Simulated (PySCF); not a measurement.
Gas-phase reaction: SiHCl₃ + H₂ ⇌ SiH₃Cl + 2 Cl

Energies from PySCF, thermal terms from the rigid-rotor harmonic-oscillator model, ideal gas at 1 bar. 'Table' is the NASA 1993 thermochemical table (part measured, part estimated). † marks an energy on the PBE0/def2-TZVP geometry and frequencies; other levels use their own. CCSD(T) freezes the core. 6-31G* has spherical d functions here. Open shells (unrestricted): Cl (multiplicity 2, electronic degeneracy 6); the rest are closed-shell singlets. Spin-orbit splitting is ignored; it lowers the true energy and changes the entropy of Cl. CCSD(T) isn't extrapolated to the basis-set limit; its ΔH°(298 K) is 518.2 kJ in def2-SVP and 570.2 kJ in def2-TZVPP. The harmonic model lacks anharmonicity and excited electronic states, which grow with temperature; levels with a mode under 35 cm⁻¹ are left out. The table's entry may be an old estimate for SiHCl₃, SiH₃Cl (not checked at source).

log10 K (1 bar standard state):

```
T (K)  table  CCSD(T)/def2-TZVPP†  HF/6-31G*  HF/def2-TZVP†
-----  -----  -------------------  ---------  -------------
600    -44.9                -42.3      -25.7          -28.9
1200   -19.0                -17.6       -9.3          -10.9
1400   -15.3                -14.1       -7.0           -8.4
1800   -10.3                 -9.4       -3.8           -4.9
2000    -8.6                 -7.7       -2.7           -3.7
```
Ten kJ in ΔG° is worth 0.87 decades in K at 600 K and 0.26 at 2000 K.
